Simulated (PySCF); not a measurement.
Gas-phase reaction: 2 Cl + C3H6 (cyclic) → C2H3Cl + CH3Cl

Method: PySCF energies (xtb for GFN2) plus ideal-gas RRHO corrections (1 bar). † marks an energy on the PBE0/def2-TZVP geometry and frequencies; other levels use their own. Open shells (unrestricted): Cl (multiplicity 2); the rest are closed-shell singlets. GFN2 has no spin-polarisation term. Spin-orbit splitting is ignored; it lowers the true energy and changes the entropy of Cl.

ωB97M-V/def2-TZVP† gives ΔH°(298 K) = -361 kJ.

Question: What do M06-2X/def2-TZVP†, PBE/def2-SVP, GFN2-xTB give?

Answer: M06-2X/def2-TZVP†: -350 kJ; PBE/def2-SVP: -356 kJ; GFN2-xTB: -321 kJ. For scale, ΔH°(298 K) is -361 kJ at this level, -348 kJ at ωB97X-V/def2-TZVP†, and runs from -436 to -190 kJ over the 20 levels computed.
